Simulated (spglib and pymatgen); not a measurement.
Consider the following.

```xyz
38
Lattice="8.8493 0.0000 0.0000 -4.4247 7.6638 0.0000 0.0000 0.0000 9.6418" Properties=species:S:1:pos:R:3 pbc="T T T"
Nd     2.5616     1.4790     7.2314
Nd     1.8631     6.1848     2.4105
Nd     0.0000     2.9579     2.4105
Nd     4.4247     4.7059     7.2314
Nd     6.2877     1.4790     7.2314
Nd    -1.8631     6.1848     2.4105
Al     4.4247     2.5546     4.8475
Al     0.0000     5.1092     4.7943
Al     0.0000     5.1092     0.0266
Al     4.4247     2.5546     9.6152
Al     2.1564     1.2450     0.7256
Al     2.2682     6.4187     8.9162
Al     0.0000     2.4900     5.5466
Al     4.4247     5.1737     4.0953
Al     6.6929     1.2450     0.7256
Al    -2.2682     6.4187     8.9162
Al     2.2682     6.4187     5.5466
Al     2.1564     1.2450     4.0953
Al     4.4247     5.1737     0.7256
Al     0.0000     2.4900     8.9162
Al    -2.2682     6.4187     5.5466
Al     6.6929     1.2450     4.0953
Al    -1.3818     4.3114     7.2314
Al     5.8065     3.3524     2.4105
Al     4.4247     0.9590     2.4105
Al     0.0000     6.7048     7.2314
Al     1.3818     4.3114     7.2314
Al     3.0428     3.3524     2.4105
Al     0.0000     0.0000     7.2314
Al     0.0000     0.0000     2.4105
Ru    -2.2123     3.8319     4.8209
Ru     4.4247     0.0000     0.0000
Ru     2.2123     3.8319     4.8209
Ru    -2.2123     3.8319     0.0000
Ru     4.4247     0.0000     4.8209
Ru     2.2123     3.8319     0.0000
Ru     0.0000     0.0000     4.8209
Ru     0.0000     0.0000     0.0000
```

**Question.** Find the space group, the conventional cell and the occupied Wyckoff positions.

**Answer.** Hexagonal, point group 6/mmm, Pearson symbol hP38; the primitive cell holds 38 atoms. Sites, in one of the equivalent choices of origin:

Space group P6₃/mmc (No. 194); a = b = 8.849 Å, c = 9.642 Å, α = β = 90.00°, γ = 120.00°

```tsv
atom	site	symmetry	x	y	z
Nd	6h	mm2	0.1930	0.3860	0.2500
Al	4f	3m.	0.3333	0.6667	0.0028
Al	12k	.m.	0.3249	0.1625	0.0753
Al	6h	mm2	0.5626	0.1251	0.2500
Al	2b	-6m2	0.0000	0.0000	0.2500
Ru	6g	.2/m.	0.5000	0.5000	0.5000
Ru	2a	-3m.	0.0000	0.0000	0.0000
```

The structure is the DFT-relaxed one (GGA, GGA+U or r2SCAN) of Materials Project entry mp-1209944. (spglib and pymatgen; tolerance 0.01 Å.)
